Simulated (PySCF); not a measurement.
Gas-phase reaction: 4 C3H6 (cyclic) ⇌ 6 CH3 + C6H6

Energies from PySCF (xtb for GFN2), thermal terms from the rigid-rotor harmonic-oscillator model, ideal gas at 1 bar. 'Table' is the NASA 1993 thermochemical table (part measured, part estimated). † marks an energy on the PBE0/def2-TZVP geometry and frequencies; other levels use their own. MP2 freezes the core. Open shells (unrestricted): CH3 (multiplicity 2); the rest are closed-shell singlets. GFN2 has no spin-polarisation term. MP2 isn't extrapolated to the basis-set limit; its ΔH°(298 K) is 775.7 kJ in def2-SVP and 771.6 kJ in def2-TZVPP. The harmonic model lacks anharmonicity and excited electronic states, which grow with temperature; levels with a mode under 35 cm⁻¹ are left out.

```
level              ΔH°(298 K), kJ  minus table  ΔG°(2000 K), kJ
-----------------  --------------  -----------  ---------------
table                       751.1            -           -258.4
BLYP/def2-TZVP†             623.1       -128.0           -408.4
GFN2-xTB                   1310.5        559.4            256.3
HF/def2-TZVP†               325.1       -426.0           -706.4
M06-2X/def2-TZVP†           810.3         59.2           -221.1
MP2/def2-SVP†               775.7         24.6           -255.7
PBE/def2-SVP                818.6         67.5           -210.8
PBE0/def2-TZVP              755.7          4.6           -275.8
r2SCAN/def2-TZVP†           647.9       -103.2           -383.6
```
